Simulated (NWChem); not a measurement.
System: C₂H₄GeO₂; SMILES [OH][Ge@@H]1[CH]=C[O]1

```xyz
9

O     -0.2053     1.8274    -0.7137
Ge     0.0965     0.4027     0.3152
C      1.0974    -1.1338    -0.2947
C     -0.0819    -1.7961    -0.3112
O     -1.1522    -1.0182     0.0241
H     -0.1459     1.5866    -1.6526
H      0.0240     0.9573     1.7507
H      2.0997    -1.4837    -0.4918
H     -0.2975    -2.8402    -0.5407
```
Atoms are numbered in this order, from 1.

Computed with NWChem. Geometry: optimised at B3LYP/6-31G* (spherical d). Hybrids' shares of exact exchange are those that their runs print; pure functionals count as 0. The functionals differ in more than this share.

```
row                                   share of exact exchange  highest occupied level (eV)
------------------------------------  -----------------------  ---------------------------
PBE/def2-SVP                                             0.00                        -5.35
LDA (Slater exchange, VWN5)/def2-SVP                     0.00                        -5.51
TPSSh/def2-SVP                                           0.10                        -5.94
B3LYP/def2-SVP                                           0.20                        -6.38
Hartree-Fock/def2-SVP                                    1.00                     withheld
```

### Question
Fit a straight line of the last column on the one before it, predict the withheld value, and compare with the run.

### Answer

1. Means of the 4 shown rows: x = 0.075, y = -5.795. Slope Σ(x − x̄)(y − ȳ)/Σ(x − x̄)² = -0.1315/0.02750 = -4.782; intercept -5.436.
2. The shown rows scatter about the line by 0.059 (root mean square); the largest residual is +0.09, at PBE/def2-SVP.
3. At x = 1.00 (Hartree-Fock/def2-SVP; beyond the shown range) the line gives -10.22.
4. The run gives -9.59, +0.63 from the line, 10.8 times the scatter.
